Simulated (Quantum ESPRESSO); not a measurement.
Field gradients of SrHI from PBE PAW (JTH datasets; density from pw.x of a modified build of Quantum ESPRESSO, gradients reconstructed from it by a script). The input of pw.x:

```
&CONTROL
  calculation = 'scf'
  prefix = 'x'
  pseudo_dir = './pseudo'
  outdir = './out'
  tprnfor = .true.
/
&SYSTEM
  ibrav = 0
  nat = 6
  ntyp = 3
  ecutwfc = 60
  ecutrho = 240
  occupations = 'fixed'
  nbnd = 22
/
&ELECTRONS
  conv_thr = 1e-11
/
ATOMIC_SPECIES
Sr 87.620 Sr.GGA_PBE-JTH.UPF
H 1.008 H.GGA_PBE-JTH.UPF
I 126.904 I.GGA_PBE-JTH.UPF
CELL_PARAMETERS angstrom
    4.246674300000     0.000000000000     0.000000000000
    0.000000000000     4.246674300000     0.000000000000
    0.000000000000     0.000000000000     9.279766200000
ATOMIC_POSITIONS crystal
Sr     0.000000000000     0.500000000000     0.143256452700
Sr     0.500000000000     0.000000000000     0.856743547300
H      0.500000000000     0.500000000000     0.000000000000
H      0.000000000000     0.000000000000     0.000000000000
I      0.000000000000     0.500000000000     0.685896487300
I      0.500000000000     0.000000000000     0.314103512700
K_POINTS automatic
5 5 3 0 0 0
```
The cell was made here from a computed Materials Project entry: strained by +2 % along the unique axis and by -1 % across it, atoms relaxed (PBE without dispersion, pw.x of Quantum ESPRESSO, symmetry kept). The parent is SrHI in P4/nmm; whether this form has been observed was not checked. Stability against distortions was not tested. The layers lie 3.5 Å apart; this gap hangs on dispersion, and neither it nor the stacking was checked against the measured crystal.

Vzz is the sum of three terms, each taken along its main axis: the smooth valence density, the ions (nucleus and frozen core) with the augmentation charges of all other spheres, and the all-electron minus smooth density in the atom's own sphere. The split hangs on the datasets.  Cores are frozen. Sr, I had no test against all-electron runs. Spin–orbit coupling is left out, a limit on I.

```csv
site,smooth valence density,ions and other spheres,own sphere,Vzz (a.u.)
"Sr (atoms 1, 2)",0.080,-0.077,?,?
"I (atoms 5, 6)",0.001,-0.004,?,?
```

Problem. What belongs in the gaps?

Solution. 
- Sr (atoms 1, 2), own sphere: 0.313
- Sr (atoms 1, 2), Vzz (a.u.): 0.316
- I (atoms 5, 6), own sphere: -0.233
- I (atoms 5, 6), Vzz (a.u.): -0.235
